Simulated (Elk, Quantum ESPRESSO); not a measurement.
A Quantum ESPRESSO input for a self-consistent single point of CuAu3 (P1, 4 atoms in the cell) (DFT, PBEsol, plane waves, GBRV 1.5 ultrasoft (PBESOL) pseudopotentials):

```fortran
&CONTROL
    calculation = 'scf'
    prefix = 'scf'
    outdir = './tmp/'
    pseudo_dir = './'
    verbosity = 'high'
    tprnfor = .true.
    tstress = .true.
/
&SYSTEM
    ibrav = 0
    nat = 4
    ntyp = 2
    ecutwfc = 50
    ecutrho = 400
    occupations = 'smearing'
    smearing = 'gaussian'
    degauss = 0.0073499
/
&ELECTRONS
    conv_thr = 1.0e-11
    mixing_beta = 0.7
/
ATOMIC_SPECIES
Cu    63.5460  cu_pbesol_v1.2.uspp.F.UPF
Au   196.9666  au_pbesol_v1.uspp.F.UPF
CELL_PARAMETERS {angstrom}
   4.0129000000     0.0000000000     0.0000000000
   0.0000000000     4.0129000000     0.0000000000
   0.0000000000     0.0000000000     4.0129000000
ATOMIC_POSITIONS {angstrom}
Cu    0.1204110774    0.0078933743   -0.0042215708
Au    1.9023995159    1.9983559807   -0.0741142501
Au   -0.0205139448    2.0482443535    2.1309381838
Au    2.0106033515   -0.0415937085    1.9602976371
K_POINTS {automatic}
5 5 5  0 0 0
```

**Question.** Translate this input to Elk.

**Answer.** This is the input that was run; spellings and numerical settings could be chosen otherwise.

```
tasks
  0

xctype
  22

rgkmax
  7.5

gmaxvr
  14.0

nxlo
  2

lorbcnd
  .true.

lmaxi
  2

stype
  0

swidth
  0.00367493

scale
  7.583281966

avec
    1.0000000000    0.0000000000    0.0000000000
    0.0000000000    1.0000000000    0.0000000000
    0.0000000000    0.0000000000    1.0000000000

sppath
  'species/'

atoms
  2   : nspecies
  'Cu.in'   : spfname
  1   : natoms; atposl, bfcmt below
  0.0300060000  0.0019670000  -0.0010520000    0.0 0.0 0.0
  'Au.in'   : spfname
  3   : natoms; atposl, bfcmt below
  0.4740710000  0.4979830000  -0.0184690000    0.0 0.0 0.0
  -0.0051120000  0.5104150000  0.5310220000    0.0 0.0 0.0
  0.5010350000  -0.0103650000  0.4884990000    0.0 0.0 0.0

ngridk
  5 5 5
```

Basis settings and potentials, where a program has them, do not carry over. This input uses DFT, PBEsol, all-electron FP-LAPW, Elk's shipped species files, APW+lo basis with extra local orbitals.

The starting cell comes from a database of computed structures (which also holds hypothetical and non-ambient phases and stackings), without a prior relaxation at this level. Its atoms were displaced at random from the sites of space group no. 221.
